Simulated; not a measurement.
Defect migration in KCaF3 (Pnma): F vacancy, charge state +1. Computed with PBE, PAW (plane waves to 420 eV).

Settings: 80 host sites, the relaxed PBE lattice, the Γ point alone, smearing 0.01 eV, spin-restricted, no image-charge correction. Energies are static. The charge state is imposed; whether it is stable for some Fermi level was not computed. Forms of the defect that were not tried may lie lower.

Image 2 of the converged band (one F atom jumps into the vacancy from a nearby F site), 0.16 eV above the start, with the true forces in eV/Å:

```xyz
79
Lattice="12.618 0.000 0.000 0.000 8.829 0.000 0.000 0.000 12.407" Properties=species:S:1:pos:R:3:forces:R:3 pbc="T T T"
K     -0.083     2.135     3.169    0.0054   -0.0099    0.0099
K      0.201     2.187     9.235    0.0022   -0.0004   -0.0008
K      6.639     2.231     3.024   -0.0112   -0.0014    0.0021
K      6.552     2.171     9.277   -0.0026    0.0024   -0.0002
K      6.140     6.646     3.144   -0.0196    0.0178   -0.0043
K      6.113     6.663     9.332   -0.0026    0.0021   -0.0025
K     12.327     6.676     3.207    0.0102    0.0055   -0.0005
K     12.351     6.604     9.289   -0.0035    0.0052   -0.0121
K      2.990     6.681     6.244   -0.0032    0.0176   -0.0106
K      2.941     6.743    12.248    0.0081    0.0049    0.0087
K      9.187     6.649     6.125   -0.0076    0.0009   -0.0036
K      9.149     6.657    12.343   -0.0110    0.0111    0.0006
K      3.432     2.126     0.005    0.0027   -0.0079    0.0055
K      3.421     2.240     6.481   -0.0028   -0.0021   -0.0241
K      9.621     2.143     0.033   -0.0029   -0.0065   -0.0012
K      9.705     2.203     6.297   -0.0033    0.0008   -0.0080
Ca    -0.012    -0.076    -0.032    0.0038    0.0054   -0.0078
Ca     0.012     0.032     6.195    0.0069   -0.0086   -0.0045
Ca     6.302     0.032     0.016    0.0036   -0.0070    0.0005
Ca     6.253     0.028     6.166   -0.0028    0.0089   -0.0115
Ca     3.081     0.067     2.963   -0.0020    0.0409   -0.0026
Ca     3.133    -0.003     9.305   -0.0022   -0.0022   -0.0005
Ca     9.452    -0.015     3.107   -0.0046   -0.0020   -0.0033
Ca     9.449    -0.005     9.284    0.0003    0.0013    0.0037
Ca     3.212     4.517     3.191    0.0152    0.0127    0.0240
Ca     3.158     4.413     9.369    0.0070    0.0057    0.0051
Ca     9.467     4.428     3.120    0.0048    0.0017    0.0005
Ca     9.416     4.429     9.286   -0.0086    0.0022   -0.0119
Ca    -0.180     4.422    -0.078   -0.0247    0.0160   -0.0233
Ca     0.013     4.466     6.220   -0.0037   -0.0037   -0.0076
Ca     6.303     4.433     0.035   -0.0049    0.0014   -0.0149
Ca     6.296     4.393     6.230    0.0078    0.0077   -0.0010
F      1.815     4.106     7.562   -0.0013   -0.0076    0.0001
F      8.141     4.023     1.323    0.0075   -0.0012   -0.0068
F      8.108     4.022     7.504   -0.0010   -0.0023   -0.0083
F      4.389     4.670     5.015   -0.0017    0.0055    0.0107
F      4.418     4.724    11.226   -0.0110   -0.0027    0.0055
F     10.811     4.831     4.906   -0.0028    0.0018   -0.0015
F     10.726     4.840    11.092   -0.0273    0.0129   -0.0107
F      1.342     4.832     4.385   -0.0083   -0.0133   -0.0253
F      1.367     4.741    10.759   -0.0027    0.0016   -0.0016
F      7.631     4.757     4.420   -0.0073    0.0082   -0.0122
F      7.618     4.818    10.626   -0.0046    0.0014   -0.0097
F      5.012     4.128     1.899   -0.0137    0.0218   -0.0030
F      4.981     4.015     8.059   -0.0028   -0.0004   -0.0046
F     11.339     4.088     1.829    0.0132    0.0007    0.0032
F     11.303     4.129     8.044    0.0021   -0.0010    0.0022
F      4.960     0.484     1.802    0.0119   -0.0125   -0.0089
F      4.934     0.389     7.974   -0.0018    0.0000   -0.0022
F     11.264     0.262     1.759    0.0017    0.0089    0.0030
F     11.267     0.361     7.978    0.0012    0.0005    0.0006
F      1.277     8.717     4.289   -0.0174   -0.0129    0.0058
F      1.275     8.408    10.537   -0.0008    0.0008   -0.0106
F      7.633     8.481     4.410    0.0035   -0.0025   -0.0051
F      7.655     8.488    10.639   -0.0010    0.0000   -0.0076
F      4.384     8.608     4.825    0.0000    0.0170    0.0077
F      4.498     8.550    11.092   -0.0015    0.0007   -0.0019
F     10.822     8.461     4.878   -0.0061    0.0004    0.0015
F     10.793     8.395    11.074   -0.0015    0.0068   -0.0019
F      1.926     0.126     1.062   -0.0074    0.0039   -0.0182
F      1.850     0.346     7.474   -0.0064    0.0093    0.0050
F      8.102     0.395     1.341    0.0061   -0.0001   -0.0030
F      8.068     0.369     7.507    0.0011    0.0013   -0.0016
F      6.068     2.220     5.649    0.0041    0.0002    0.0030
F      6.172     2.234    11.925   -0.0017    0.0010    0.0067
F     12.448     2.254     5.801   -0.0032    0.0025    0.0027
F     12.465     2.199    11.988    0.0191    0.0085    0.0160
F      0.275     6.508     0.576   -0.0047   -0.0034   -0.0008
F      0.257     6.668     6.661   -0.0040    0.0015   -0.0023
F      6.451     6.652     0.513    0.0016    0.0010   -0.0044
F      6.350     6.630     6.624   -0.0032    0.0029   -0.0017
F      3.291     6.647     2.564   -0.0245    0.0220    0.0148
F      3.375     6.614     8.896   -0.0027    0.0029   -0.0055
F      9.569     6.617     2.600    0.0103   -0.0006   -0.0006
F      9.567     6.627     8.759   -0.0001    0.0039   -0.0044
F      2.442     2.572     2.512    0.1397   -0.2127    0.1796
F      2.928     2.198     9.766    0.0000    0.0006    0.0058
F      9.438     2.205     3.601   -0.0051    0.0027   -0.0115
F      9.325     2.213     9.790    0.0005   -0.0004   -0.0013
```
